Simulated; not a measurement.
# How GdZn5 absorbs and reflects light, part 2 of 2

What colour and refractive index does GdZn5 have at this level of theory?

DFT, PBE, plane-wave PAW, default files, scalar-relativistic, independent-particle optical response without local fields.

So far. Step 2 (Ground state and bands): There are states at the Fermi level within the smearing, so the occupations stay smeared and the carriers get a Drude term. The cell is left with a pressure of -1.1 GPa, as it stands unrelaxed at this level.

### 3. Spectrum

With the density converged, the vertical transitions are summed over the zone.

This step: DFT, PBE, plane-wave PAW, default files, scalar-relativistic, independent-particle optical response without local fields.

input.yaml

```yaml
crystal:
  lattice:
    - [5.383, 0.0, 0.0]
    - [-2.6915, 4.6618147486, 0.0]
    - [0.0, 0.0, 4.215]
  atoms:
    - { symbol: Gd, position: [0.0, 0.0, 0.0], spin: 7.0 }
    - { symbol: Zn, position: [0.6666666667, 0.3333333333, 0.0] }
    - { symbol: Zn, position: [0.3333333333, 0.6666666667, 0.0] }
    - { symbol: Zn, position: [0.0, 0.5, 0.5] }
    - { symbol: Zn, position: [0.5, 0.5, 0.5] }
    - { symbol: Zn, position: [0.5, 0.0, 0.5] }
magnetization:
  spin_polarized: true
kpoints:
  mp_grid: { grid: [5, 5, 5] }
scf:
  occupations: { method: fermi_dirac, width: 0.05 }
hamiltonian:
  xc: pbe
  pseudopotentials: { kind: paw }
output:
  optics:
    e_range: [0, 20]
    de: 0.05
    sigma: 0.1
    drude_damping: 0.1
    nscf_kmesh: { grid: [6, 6, 5] }
    bands: { spectra_wanted_up_to: 20 }
```

Started as:

```
$ dft run input.yaml --threads 4 --pin off --max-ram 8192MiB --backend cpu --events-out ev --progress --plain --runs-dir out
```

Numbers of over 12 decimals in the logs are rounded to 6 here.

Output:

```text
[...]
Crystal: 6 atoms, lattice volume = 105.774 Å³
Basis set: ecut = 420 eV, 2049 PW (Γ)
Bands: 51, of which v1, the nominal top of the filled ones, is band 39 counted from 1 (38 counted from 0)
Symmetry: 24 space group operations
[...]
k-points: 15 of 125
[...]
Starting moments: Σ|m| = 7 μB on 1 of 6 sites
[...]
SCF iter   1: F=—  HF=-25931.655239 eV  |F-HF|=—  |Δ(HF+E_count)|=         —  Δρ=4.82e-2 (↑4.82e-2 ↓4.67e-2)  dr2=1.11e1  dr2_m=3.96e-2  M=7.035 μB ∫|m|=7.087 μB  β_m=0.30  ethr=3.10e-3  ⟨swp⟩=7.1  Hψ=6200  notcnv=0  defer=2
[...]
SCF iter  17: F=-25929.155300 eV  HF=-25929.155300 eV  |F-HF|=1.46e-11  |Δ(HF+E_count)|=  3.64e-12  Δρ=5.69e-8 (↑1.38e-8 ↓5.69e-8)  dr2=4.73e-12  dr2_m=7.18e-13  M=7.024 μB ∫|m|=7.123 μB  ethr=1.00e-12  ⟨swp⟩=9.1  Hψ=5690  notcnv=0
SCF 1 converged in 17 iterations: F = -25929.155300 eV  dr2 = 4.73e-12
[...]
NSCF: frozen V_eff on 21 k-points
output.optics: what the bands over the 106 summed would add to eps1, eps2 and the energy-loss function is held between a lower and an upper bound (7 Lanczos steps). eps1, eps2 and their loss function (loss_summed_bands) are given on every row as the summed bands alone make them. Along an axis, on a row where the two bounds hold the loss function to about 1 % of the greater of itself and 0.5 % of |1/eps|, its cell (loss_completed) is given, with the completed eps1 and eps2 that it is formed of (a cell that is left empty reads nan in the table and null in the record). The two bounds hold it so along every axis on all 400 rows up to 20.000 eV. [rest of the remark cut]
SCF converged after 17 iterations
Magnetization: 7.0243 μB (42.5122 up, 35.4878 down)
Absolute magnetization: 7.1233 μB (∫|ρ↑−ρ↓|, with the PAW one-centre terms)
[...]
Per-site moments (μB) at R_I (Å): [(6.949251, 1.281999), (-0.00512533, 1.080111), (-0.00512533, 1.080111), (-0.00656839, 1.080111), (-0.00656839, 1.080111), (-0.00656839, 1.080111)]
Free energy (F): -25929.155300 eV
[...]
Internal energy: -25929.138242 eV  (E = F + TS)
E sigma→0 (E₀):  -25929.146771 eV
Entropy (-TS):   -0.017057 eV (-2.843 meV/atom)
Fermi energy:    11.657923 eV
[...]
--- Band table (eV; the first three rows and the last of 30) ---
  k-point 0 ↑: bands = [... 35 lower, 6.9423, 6.9490, 8.2435, 8.8955, 8.8955, 10.5655, 10.8395, 11.3555, ... 8 higher]
  k-point 1 ↑: bands = [... 35 lower, 6.9407, 6.9508, 8.1205, 8.4916, 9.0970, 9.0970, 11.0752, 11.0752, ... 8 higher]
  k-point 2 ↑: bands = [... 35 lower, 6.9436, 6.9436, 6.9537, 9.1756, 9.5966, 9.5966, 10.7005, 10.7005, ... 8 higher]
  k-point 14 ↓: bands = [... 35 lower, 11.7620, 12.0563, 12.0623, 12.0804, 12.1160, 12.1207, 12.1511, 12.3343, ... 8 higher]
```

Wall time 26 min (4 threads of Intel Xeon at 2.50GHz (Skylake/Cascade Lake), shared host); peak memory 2.5 GiB; 82 min of CPU time.

This step gave:

| Item | Value |
| --- | --- |
| site moments | 6.949, -0.005125, -0.005125, -0.006568, -0.006568, -0.006568 μB |
| main peak of the optical conductivity above 1 eV, first axis | 2.420 eV |
| centre of weight of the strongest loss peak in the window | 12.85 eV |
| Drude plasma energy, first axis | 4.273 eV |
| bands summed | 106 |
| spectra valid up to | 32.62 eV |
| program's estimate of the k-sum error in Im epsilon | 0.17 % |
| electrons in the f-sum | 32.78 |

The Im ε by photon energy; read off at these points:

```
photon energy (eV)  E ∥ x or y  E ∥ z
               1.0        36.8   55.3
               1.8        30.4   20.0
               2.0        29.2   21.0
               3.0        17.4   21.8
               4.0        10.1   11.5
               5.0        4.86   4.40
               6.0        2.44   2.19
               7.0        1.73   1.65
               8.0        1.46   1.09
               9.0        1.12  0.968
              10.0       0.820  0.771
              11.0       0.767  0.850
              12.0       0.586  0.642
              13.0       0.668  0.719
              14.0       0.596  0.498
              15.0       0.487  0.466
              16.0       0.429  0.478
              17.0       0.430  0.474
              18.0       0.394  0.416
              19.0       0.363  0.348
              20.0       0.354  0.309
```

Table of Re ε by photon energy:

```
photon energy (eV)  E ∥ x or y   E ∥ z
               0.5       -50.3   -53.7
               1.0       -11.3   -12.4
               1.5        2.35   -10.8
               2.0       -1.98   -2.47
               2.5       -6.86   0.156
               3.0       -9.75   -9.06
               3.5       -8.16   -8.77
               4.0       -7.33   -8.98
               4.5       -7.88   -9.06
               5.0       -6.62   -6.95
               5.5       -5.14   -5.62
               6.0       -4.04   -4.32
               6.5       -3.07   -3.08
               7.0       -2.25   -2.28
               7.5       -1.94   -2.14
               8.0       -1.54   -1.70
               8.5       -1.28   -1.20
               9.0       -1.13  -0.981
               9.5      -0.888  -0.668
              10.0      -0.620  -0.462
              10.5      -0.382  -0.213
              11.0      -0.266  -0.137
              11.5      -0.148  -0.101
              12.0     -0.0508  0.0493
              12.5       0.190   0.207
              13.0       0.286   0.223
              13.5       0.299   0.174
              14.0       0.295   0.297
              14.5       0.354   0.398
              15.0       0.388   0.478
              15.5       0.499   0.563
              16.0       0.597   0.617
              16.5       0.623   0.641
              17.0       0.681   0.706
              17.5       0.702   0.663
              18.0       0.762   0.714
              18.5       0.811   0.779
              19.0       0.867   0.830
              19.5       0.944   0.891
              20.0        1.01   0.983
```

Values under 1 per cm are given as 1. Table of absorption coefficient by photon energy:

```
photon energy (eV)  E ∥ x or y (1/cm)  E ∥ z (1/cm)
              1.00              5.1e5         6.0e5
              2.00              8.0e5         7.0e5
              3.00              1.2e6         1.2e6
              4.00              1.3e6         1.4e6
              5.00              1.4e6         1.4e6
              6.00              1.3e6         1.3e6
              7.00              1.1e6         1.1e6
              8.00              1.1e6         1.1e6
              9.00              1.1e6         9.9e5
             10.00              9.2e5         8.4e5
             11.00              8.2e5         7.9e5
             12.00              6.9e5         6.6e5
             13.00              6.2e5         6.8e5
             14.00              6.1e5         5.3e5
             15.00              5.2e5         4.7e5
             16.00              4.3e5         4.6e5
             17.00              4.3e5         4.6e5
             18.00              4.0e5         4.3e5
             19.00              3.7e5         3.6e5
             20.00              3.5e5         3.1e5
```

The loss function −Im 1/ε at q → 0 has structure finer than the step of the table below, so its rows give means over 1 eV, whole bins alone (the curve runs from 0.3 to 20 eV). Peaks (eV: height): E ∥ x or y 12.2: 1.84; E ∥ z 12.0: 1.55, 13.8: 1.65.

Table of loss function −Im 1/ε at q → 0 by energy loss; means over each step:

```
energy loss (eV)  E ∥ x or y   E ∥ z
               1      0.0244  0.0192
               2      0.0353  0.0468
               3      0.0448  0.0442
               4      0.0627  0.0552
               5      0.0742  0.0654
               6       0.112  0.0949
               7       0.206   0.197
               8       0.321   0.283
               9       0.457   0.546
              10       0.787   0.965
              11        1.18    1.20
              12        1.64    1.48
              13        1.34    1.29
              14        1.30    1.44
              15        1.20    1.05
              16       0.828   0.791
              17       0.679   0.691
              18       0.540   0.605
              19       0.406   0.440
```

Table of reflectivity at normal incidence by photon energy; read off at these points:

```
photon energy (eV)  E ∥ x or y (%)  E ∥ z (%)
              0.50            82.1       83.3
              1.00            68.5       71.9
              1.50            56.7       66.5
              2.00            60.8       56.7
              2.50            62.8       52.5
              3.00            64.5       64.0
              3.50            62.6       63.3
              4.00            61.6       64.6
              4.50            66.2       69.4
              4.80            66.3       70.9
              5.00            67.5       70.5
              5.25            67.7       69.6
              5.50            66.8       70.4
              6.00            66.1       70.1
              6.50            62.7       67.3
              7.00            55.9       57.4
              7.50            53.0       56.3
              8.00            48.5       58.2
              8.50            45.9       51.2
              9.00            46.0       45.5
              9.50            43.5       39.6
             10.00            38.4       34.0
             10.50            30.7       24.9
             11.00            26.9       21.4
             11.50            23.4       21.2
             12.00            21.0       16.5
             12.50            12.0       11.5
             13.00            9.65       11.3
             13.50            9.35       12.5
             14.00            9.15       8.80
             14.50            7.64       6.41
             15.00            6.59       4.84
             15.50            4.33       3.67
             16.00            3.06       3.15
             16.50            2.90       2.93
             17.00            2.30       2.39
             17.50            2.06       2.71
             18.00            1.58       1.99
             18.50            1.25       1.46
             19.00            1.01       1.06
             19.50           0.819      0.825
             20.00           0.742      0.587
```

Optical constants at common wavelengths, from n + ik = √ε:

```
wavelength (nm)  n xy   k xy  R (%) xy  1/α xy   n z    k z  R (%) z   1/α z
           1550  4.06  6.133      74.3   20 nm  4.85  6.196     73.3   20 nm
            800  3.92  3.438      56.5   19 nm  2.91  4.374     66.2   15 nm
            532  3.46  3.851      60.1   11 nm  3.03  3.167     53.9   13 nm
            450  2.72  4.031      63.8  8.9 nm  3.49  3.542     57.3   10 nm
            365  1.86  3.474      63.3  8.4 nm  2.07  3.622     63.3  8.0 nm
            248  0.89  2.723      67.5  7.2 nm  0.80  2.755     70.5  7.2 nm
            193  0.53  1.868      63.6  8.2 nm  0.43  1.864     68.8  8.2 nm
```

A polished face would reflect 59 % of daylight and look light grey (CIE x = 0.311, y = 0.323 under D65).

### 4. Outcome

| Property | Result |
| --- | --- |
| gap on the path | 0 eV |
| main peak of the optical conductivity above 1 eV, first axis | 2.42 eV |
| Drude plasma energy, first axis | 4.27 eV |
| centre of weight of the strongest loss peak in the window, first axis | 12.8 eV |

In words: At this level (PBE, independent particles) GdZn5 is a metal with a Drude plasma energy of 4.3 eV along x, 4.3 eV along y and 5.0 eV along z; it reflects 59 % at 550 nm for E ∥ x. Along x the bare Drude plasma energy is 4.3 eV; Re ε first rises through zero at 1.42 eV, far lower, because interband transitions screen the carriers. Im ε is 27 there, so the loss peak at that energy is weak. The strongest loss structure up to 20 eV has its centre of weight at 12.8 eV; a free-electron gas of the 32.8 electrons in the f-sum would put its plasmon at 20.7 eV. A polished face would reflect 59 % of daylight and look light grey (CIE x = 0.311, y = 0.323 under D65). In the base run ε includes the program's bounded estimate of what the bands above those summed add. The carriers' damping of 0.1 eV is typed, not computed; at 0.8 eV the carriers give 7 % of Im ε along the first axis; the rest comes from the sum over bands, which at low energy also holds close bands and the noise of the mesh. Open f shells are treated without a Hubbard term, which puts f bands too near the Fermi level. Spin-orbit coupling is left out although heavy atoms are present. The magnetic state comes from one start and need not be the lowest. The Fermi-Dirac width of 0.05 eV acts as an electron temperature of 580 K in the carriers' term.

[Logs are printed without paths, hosts, clocks, repeated set-up lines and the standing remarks that a program may print on its own settings, such as how far it seeks lower states.]

[Hosts, paths, dates, database ids (printed as entryN), source tags and the programs' standing remarks are cut or masked in the printed files.]
